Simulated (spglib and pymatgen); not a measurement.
Simulated powder pattern, Co Kα, λ = 1.79026 Å (kinematic, ideal powder, no thermal factors, no anomalous dispersion; the 14 strongest lines at most, above 1 %, up to 2θ = 90°):

| 2θ (°) | I/Imax (%) |
|---|---|
| 22.29 | 24 |
| 25.72 | 53 |
| 28.96 | 61 |
| 30.54 | 100 |
| 30.75 | 82 |
| 31.06 | 73 |
| 32.05 | 38 |
| 35.51 | 32 |
| 38.86 | 33 |
| 41.52 | 35 |
| 42.09 | 41 |
| 42.96 | 27 |
| 51.78 | 23 |
| 54.53 | 24 |

Question: Which structure gives this pattern?
A. BaH2O2, P2₁/c (No. 14), a = 6.7809 Å, b = 7.8680 Å, c = 11.0825 Å, α = γ = 90.00°, β = 122.37°
B. BaPdO3, Pm-3m (No. 221), a = b = c = 4.1283 Å, α = β = γ = 90.00°
C. NiH2O2, C2/m (No. 12), a = 5.4530 Å, b = 3.1734 Å, c = 4.6188 Å, α = γ = 90.00°, β = 93.79°
D. MgH2O2, C2 (No. 5), a = 5.5154 Å, b = 3.1702 Å, c = 4.8903 Å, α = γ = 90.00°, β = 94.95°

Answer: A, BaH2O2, P2₁/c (No. 14), a = 6.7809 Å, b = 7.8680 Å, c = 11.0825 Å, α = γ = 90.00°, β = 122.37°

Other candidates: NiH2O2, DFT-relaxed, Materials Project mp-1180084; BaPdO3, DFT-relaxed, Materials Project mp-1178510; MgH2O2, DFT-relaxed, Materials Project mp-626143.

The structure is the DFT-relaxed one (GGA, GGA+U or r2SCAN) of Materials Project entry mp-626973. By spglib and pymatgen, symprec 0.01 Å.
